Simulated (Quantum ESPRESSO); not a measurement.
```yaml
crystal:
  lattice:
    - [2.85142, 0.00000, 0.00000]
    - [0.00000, 2.85142, 0.00000]
    - [0.00000, 0.00000, 2.85142]
  atoms:
    - { symbol: Al, position: [0.50000, 0.50000, 0.51753] }
    - { symbol: Co, position: [0.00000, 0.00000, 0.00000] }
```

Method of the run: PBEsol, SSSP 1.1.2 efficiency (PBE) pseudopotentials (plane waves; Quantum ESPRESSO).

The set-up and first iterations of a Quantum ESPRESSO log for CoAl (P4mm, 2 atoms in the cell):

```
     Message from routine iosys:
     BEWARE:  force calculation with tetrahedra (not recommanded)
     Message from routine iosys:
     BEWARE: stress calculation with tetrahedra (not recommanded)
     file Al.pbe-n-kjpaw_psl.1.0.0.UPF: wavefunction(s)  3S 3P renormalized

     [opt_tetra]  Optimized tetrahedron method is used.
     G-vector sticks info
     --------------------
     sticks:   dense  smooth     PW     G-vecs:    dense   smooth      PW
     Sum         933     465    145                21247     7497    1365

     bravais-lattice index     =            6
     lattice parameter (alat)  =       5.3884  a.u.
     unit-cell volume          =     156.4517 (a.u.)^3
     number of atoms/cell      =            2
     number of atomic types    =            2
     number of electrons       =        20.00
     number of Kohn-Sham states=           14
     kinetic-energy cutoff     =      50.0000  Ry
   [... lines left out ...]
     Q(r) pseudized with 0 coefficients

     ./Co_pbe_v1.2.uspp.F.UPF
     Pseudo is Ultrasoft + core correction, Zval = 17.0
     Using radial grid of  863 points,  6 beta functions with:
     Q(r) pseudized with  8 coefficients,  rinner =    1.200   1.200   1.200
                                                       1.200   1.200

     atomic species   valence    mass     pseudopotential
     Al                3.00    26.98150     Al( 1.00)
     Co               17.00    58.93320     Co( 1.00)

      8 Sym. Ops. (no inversion) found

   Cartesian axes

     site n.     atom                  positions (alat units)
         1        Al     tau(   1) = (   0.5000000   0.5000000   0.5175350  )
         2        Co     tau(   2) = (   0.0000000   0.0000000   0.0000000  )

     number of k points=    40 (tetrahedron method)
                       cart. coord. in units 2pi/alat
        k(    1) = (   0.0000000   0.0000000   0.0000000), wk =   0.0092593
        k(    2) = (   0.0000000   0.0000000   0.1666667), wk =   0.0185185
        k(    3) = (   0.0000000   0.0000000   0.3333333), wk =   0.0185185
   [... 37 lines left out ...]

     Dense  grid:    21247 G-vectors     FFT dimensions: (  36,  36,  36)

     Smooth grid:     7497 G-vectors     FFT dimensions: (  25,  25,  25)

     Initial potential from superposition of free atoms

     starting charge      18.9977, renormalised to      20.0000
     Self-consistent Calculation

     iteration #  1     ecut=    50.00 Ry     beta= 0.70

     total energy              =    -324.82982180 Ry
     estimated scf accuracy    <      16.99074204 Ry

     iteration #  2     ecut=    50.00 Ry     beta= 0.70

     total energy              =    -335.44972463 Ry
     estimated scf accuracy    <      46.81913715 Ry

     iteration #  3     ecut=    50.00 Ry     beta= 0.70

     total energy              =    -336.64994316 Ry
     estimated scf accuracy    <       8.64269073 Ry
```

Task: Will this run converge, and how will it end?

Result: The run ended unconverged after 100 iterations. It gives no final result for the task that was set. The log goes on:

```
   [... 95 blocks of this kind left out ...]

     iteration # 99     ecut=    50.00 Ry     beta= 0.70

     total energy              =    -336.80303786 Ry
     estimated scf accuracy    <       0.00000005 Ry

     iteration #100     ecut=    50.00 Ry     beta= 0.70

     total energy              =    -336.80303786 Ry
     estimated scf accuracy    <       0.00000059 Ry
     End of self-consistent calculation

     convergence NOT achieved after 100 iterations: stopping

   JOB DONE.
```

The starting cell has typed, rounded lattice constants, without a prior relaxation at this level. Its lattice was rescaled by up to half a per cent. One atom was moved a little off its site on purpose.

The run was DFT, PBEsol, plane waves, SSSP 1.1.2 efficiency (PBE) pseudopotentials. Main settings of its input:

- ecutwfc = 50 Ry
- ecutrho = 400 Ry
- occupations = tetrahedra_opt
- input_dft = pbesol
- potentials = {Al: Al.pbe-n-kjpaw_psl.1.0.0.UPF, Co: Co_pbe_v1.2.uspp.F.UPF}
- K_POINTS = automatic 6 6 6 0 0 0
- conv_thr = 1e-09 Ry
